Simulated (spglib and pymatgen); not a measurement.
Simulated powder pattern, Fe Kα, λ = 1.93735 Å (kinematic, ideal powder, no thermal factors, no anomalous dispersion; the 14 strongest lines at most, above 1 %, up to 2θ = 90°):

```csv
2θ (°),I/Imax (%)
26.21,1.3
37.40,100
53.93,28
67.47,39
79.78,18
```

### Question
Which structure gives this pattern?
A. Ba2TbSbO6, Fm-3m (No. 225), a = b = c = 8.5448 Å, α = β = γ = 90.00°
B. Ba2PrSbO6, Fm-3m (No. 225), a = b = c = 8.7123 Å, α = β = γ = 90.00°
C. Ba8Sb4H2O, I4/mmm (No. 139), a = b = 5.2627 Å, c = 37.9493 Å, α = β = γ = 90.00°

### Answer
A, Ba2TbSbO6, Fm-3m (No. 225), a = b = c = 8.5448 Å, α = β = γ = 90.00°

Other candidates: Ba8Sb4H2O, DFT-relaxed, Materials Project mp-1104424; Ba2PrSbO6, DFT-relaxed, Materials Project mp-10731.

Coordinates from mp-6265 of the Materials Project (computed, not measured). Analysis: spglib and pymatgen, 0.01 Å.
